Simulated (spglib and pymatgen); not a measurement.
Total pair distribution g(r) of the ideal crystal, all pairs weighted alike, broadened by a Gaussian of σ = 0.08 Å:

| r (Å) | g(r) |
|---|---|
| 2.0 | 0.00 |
| 2.1 | 0.08 |
| 2.2 | 1.07 |
| 2.3 | 3.67 |
| 2.4 | 3.94 |
| 2.5 | 1.27 |
| 2.6 | 0.10 |
| 2.7 | 0.00 |
| 2.8 | 0.00 |
| 2.9 | 0.01 |
| 3.0 | 0.20 |
| 3.1 | 1.43 |
| 3.2 | 2.27 |
| 3.3 | 1.03 |
| 3.4 | 1.50 |
| 3.5 | 2.34 |
| 3.6 | 2.18 |
| 3.7 | 1.71 |
| 3.8 | 0.90 |
| 3.9 | 0.95 |
| 4.0 | 1.02 |
| 4.1 | 0.79 |
| 4.2 | 0.23 |
| 4.3 | 0.02 |
| 4.4 | 0.01 |
| 4.5 | 0.23 |
| 4.6 | 1.15 |
| 4.7 | 1.43 |
| 4.8 | 0.47 |
| 4.9 | 0.12 |
| 5.0 | 0.59 |
| 5.1 | 1.03 |
| 5.2 | 1.21 |
| 5.3 | 2.19 |
| 5.4 | 2.56 |
| 5.5 | 1.96 |
| 5.6 | 1.44 |
| 5.7 | 1.09 |
| 5.8 | 0.29 |
| 5.9 | 0.12 |
| 6.0 | 0.54 |

Problem. Which structure gives this pair distribution?
A. CoNiSe4, P2₁/c (No. 14), a = 5.8982 Å, b = 5.8824 Å, c = 5.8747 Å, α = γ = 90.00°, β = 90.69°
B. Co(NiSe2)2, Cm (No. 8), a = 11.9908 Å, b = 3.6315 Å, c = 6.1647 Å, α = γ = 90.00°, β = 120.10°
C. CoSeS, P2₁3 (No. 198), a = b = c = 5.6682 Å, α = β = γ = 90.00°
D. MoSeS, P-3m1 (No. 164), a = b = 3.2525 Å, c = 13.6173 Å, α = β = 90.00°, γ = 120.00°

Solution. C, CoSeS, P2₁3 (No. 198), a = b = c = 5.6682 Å, α = β = γ = 90.00°

Other candidates: MoSeS, DFT-relaxed, Materials Project mp-1221404; CoNiSe4, DFT-relaxed, Materials Project mp-1226084; Co(NiSe2)2, DFT-relaxed, Materials Project mp-1226512.

Structure: Materials Project mp-1226030, relaxed with DFT. Analysis: spglib and pymatgen, 0.01 Å.
